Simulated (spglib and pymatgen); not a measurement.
Nb2CoO6: a form to analyse

Space group Pbcn (No. 60); a = 14.066 Å, b = 5.722 Å, c = 5.019 Å, α = β = γ = 90.00°

```
atom  site  symmetry       x       y       z
----  ----  --------  ------  ------  ------
Nb      8d         1  0.3420  0.1815  0.2471
Co      4c       .2.  0.0000  0.1448  0.2500
O       8d         1  0.0928  0.3869  0.4196
O       8d         1  0.5754  0.3778  0.0693
O       8d         1  0.2446  0.3833  0.0815
```

### Question
Treat the ions as point charges Nb +5, Co +2, O -2: what are the Madelung potentials and the lattice sum per formula unit?

### Answer
Ewald energy -431.13 eV per Nb2CoO6 (-41597 kJ/mol). Potentials: Nb (8d) -49.68 V, Co (4c) -32.54 V, O (8d at 0.093, 0.387, 0.420) 24.09 V, O (8d at 0.575, 0.378, 0.069) 21.31 V, O (8d at 0.245, 0.383, 0.082) 29.70 V (zero of potential: the cell average). This is the point-charge term alone, without repulsion, polarisation or covalency.

The structure is the DFT-relaxed one (GGA, GGA+U or r2SCAN) of Materials Project entry mp-504552. By spglib and pymatgen, symprec 0.01 Å.
